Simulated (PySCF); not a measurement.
Gas-phase reaction: AlBr3 + 4 NH = 3 HBr + AlH + 4 N

Energies from PySCF, thermal terms from the rigid-rotor harmonic-oscillator model, ideal gas at 1 bar. The comparison is the NASA 1993 polynomial table, which mixes measured and estimated data. After a fit of one offset per element over all species, the range-separated, M06-2X, PBE0/def2-QZVP and CCSD(T)/def2-TZVPP enthalpies, where run, lie to one side of the table for AlBr3 (-15 kJ/mol), AlH (-36 kJ/mol): a fault of the table's entry, another state or a shared error of the levels is possible; this was not checked at source. † marks an energy on the PBE0/def2-TZVP geometry and frequencies; other levels use their own. MP2 freezes the core. 6-31G* has spherical d functions here. Open shells (unrestricted): NH (multiplicity 3), N (multiplicity 4); the rest are closed-shell singlets. B3LYP is the form with VWN-RPA correlation. Br: all electrons, no relativistic terms. MP2 isn't extrapolated to the basis-set limit. The table's entry may be an old estimate for AlBr3, NH, AlH (not checked at source).

```tsv
level	ΔH°(298 K), kJ
table	1023.1
B3LYP/6-31G*	1017.0
MP2/def2-SVP†	903.3
MP2/def2-TZVPP†	?
PBE/def2-SVP	1091.7
PBE0/def2-SVP†	1048.8
PBE0/def2-TZVP	1068.5
r2SCAN/def2-TZVP†	?
LDA/def2-TZVP†	?
ωB97X-V/def2-TZVP†	?
```

### Question
Complete the blanks.

### Answer

- MP2/def2-TZVPP†, ΔH°(298 K), kJ: 980.1
- r2SCAN/def2-TZVP†, ΔH°(298 K), kJ: 1066.3
- LDA/def2-TZVP†, ΔH°(298 K), kJ: 1165.5
- ωB97X-V/def2-TZVP†, ΔH°(298 K), kJ: 1050.9
